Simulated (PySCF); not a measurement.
ClH₃OSi. Atoms are numbered in the order given.

```xyz
6

Si    -0.0679    -0.7310    -0.1746
O      1.5272    -0.7180    -0.5310
Cl    -0.7220     1.1304     0.4118
H     -0.7599    -1.1041    -1.4201
H     -0.3811    -1.6452     0.9465
H      2.1491    -0.4890     0.1653
```
Charge 0, spin multiplicity 1.

Geometry: r2SCAN-D4/def2-TZVP. The values are those of a single conformer.

Level of theory: PBE0/pcSseg-2 in PySCF.

GIAO shieldings, no solvent; atoms listed in one row are averaged. δ = σ(ref) − σ: ²⁹Si against TMS (σ = 341.9 ppm); ¹⁷O against H2O (σ = 327.8 ppm); ³⁵Cl against HCl (σ = 943.3 ppm); ¹H against TMS (σ = 31.54 ppm), references at their B3LYP-D3(BJ)/def2-TZVP geometries, non-relativistic (without spin–orbit terms, shifts of atoms bonded to Cl or Br come out too high).

Computed chemical shifts:
| nucleus | atoms | count | δ (ppm) |
|---|---|---|---|
| ²⁹Si | Si1 | 1 | -16.2 |
| ¹⁷O | O2 | 1 | 56.9 |
| ³⁵Cl | Cl3 | 1 | 59.4 |
| ¹H | H5 | 1 | 5.77 |
| ¹H | H4 | 1 | 5.49 |
| ¹H | H6 | 1 | 2.12 |
